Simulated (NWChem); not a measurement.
CH5CuOS; SMILES C[S][Cu]<-[OH2]

```xyz
9

Cu     0.0805    -0.6148     0.0005
S      0.6173     1.4437    -0.0006
C     -1.0015     2.2906     0.0006
H     -1.6001     2.0573    -0.8930
H     -0.8099     3.3747     0.0006
H     -1.5988     2.0572     0.8950
O     -0.2853    -2.5546     0.0005
H      0.0595    -3.0354     0.7635
H      0.0299    -3.0298    -0.7787
```
Atoms are numbered in this order, from 1.

All runs: NWChem. Medium grid unless said otherwise, to which SCAN and Minnesota functionals are sensitive. Coordinates come from a PBE0/def2-SVP optimisation. Not confirmed as a minimum by frequencies. Total energies of different functionals are on different scales.

```tsv
level	energy (Ha)	highest occupied level (eV)	orbital gap (eV)	dipole (D)
B3LYP/def2-SVP	-2154.7016	-4.49	3.35	7.33
PBE/def2-SVP	-2154.0742	-3.53	1.92	7.02
B3PW91/def2-SVP	-2154.5697	-4.54	3.69	7.51
TPSS/def2-SVP	-2154.7041	-3.60	2.18	7.25
LRC-wPBEh/def2-SVP	-2154.1533	[?]	[?]	7.79
M05-2X/def2-SVP	-2154.5163	-5.90	6.10	7.84
MPW1K/def2-SVP	-2154.6959	-5.60	5.30	7.92
N12/def2-SVP	-2155.3386	-3.38	1.76	7.14
SCAN/def2-SVP	-2154.7603	-3.75	2.71	7.34
```

**Question.** Fill in the missing entries.

**Answer.** 
- LRC-wPBEh/def2-SVP, highest occupied level (eV): -6.56
- LRC-wPBEh/def2-SVP, orbital gap (eV): 7.31
